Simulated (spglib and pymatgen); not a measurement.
```
CELL_PARAMETERS angstrom
      0.00000     5.23320     5.23320
      5.23320     0.00000     5.23320
      5.23320     5.23320     0.00000
ATOMIC_POSITIONS crystal
  Fe 0.00000 0.00000 0.00000
  Fe 0.75000 0.75000 0.75000
  Fe 0.25000 0.25000 0.25000
  Ni 0.00000 0.00000 0.33780
  Ni 0.00000 0.00000 0.66220
  Ni 0.33780 0.66220 0.00000
  Ni 0.66220 0.33780 0.00000
  Ni 0.33780 0.00000 0.00000
  Ni 0.66220 0.00000 0.00000
  Ni 0.00000 0.33780 0.66220
  Ni 0.00000 0.66220 0.33780
  Ni 0.00000 0.33780 0.00000
  Ni 0.00000 0.66220 0.00000
  Ni 0.66220 0.00000 0.33780
  Ni 0.33780 0.00000 0.66220
  Ni 0.61730 0.61730 0.14810
  Ni 0.38270 0.38270 0.85190
  Ni 0.38270 0.85190 0.38270
  Ni 0.61730 0.14810 0.61730
  Ni 0.61730 0.61730 0.61730
  Ni 0.38270 0.38270 0.38270
  Ni 0.85190 0.38270 0.38270
  Ni 0.14810 0.61730 0.61730
  B  0.72798 0.72798 0.27202
  B  0.27202 0.27202 0.72798
  B  0.27202 0.72798 0.72798
  B  0.72798 0.27202 0.27202
  B  0.72798 0.27202 0.72798
  B  0.27202 0.72798 0.27202
```

Convert this structure to an XYZ file.


```xyz
29
Lattice="0.0000 5.2332 5.2332 5.2332 0.0000 5.2332 5.2332 5.2332 0.0000" Properties=species:S:1:pos:R:3 pbc="T T T"
Fe     0.0000     0.0000     0.0000
Fe     7.8498     7.8498     7.8498
Fe     2.6166     2.6166     2.6166
Ni     7.0010     7.0010    10.4664
Ni     3.4654     3.4654     0.0000
Ni     3.4654     1.7678     5.2332
Ni     7.0010     8.6986     5.2332
Ni     0.0000     1.7678     1.7678
Ni     0.0000     3.4654     3.4654
Ni     5.2332     3.4654     1.7678
Ni     5.2332     7.0010     8.6986
Ni     1.7678     0.0000     1.7678
Ni     3.4654     0.0000     3.4654
Ni     7.0010     5.2332     8.6986
Ni     3.4654     5.2332     1.7678
Ni     4.0055     4.0055     6.4609
Ni     6.4609     6.4609     4.0055
Ni     6.4609     4.0055     6.4609
Ni     4.0055     6.4609     4.0055
Ni     6.4609     6.4609     6.4609
Ni     4.0055     4.0055     4.0055
Ni     4.0055     6.4609     6.4609
Ni     6.4609     4.0055     4.0055
B      5.2332     5.2332     7.6193
B      5.2332     5.2332     2.8471
B      7.6193     5.2332     5.2332
B      2.8471     5.2332     5.2332
B      5.2332     7.6193     5.2332
B      5.2332     2.8471     5.2332
```

The structure is the DFT-relaxed one (GGA, GGA+U or r2SCAN) of Materials Project entry mp-1193589. By spglib and pymatgen, symprec 0.01 Å.
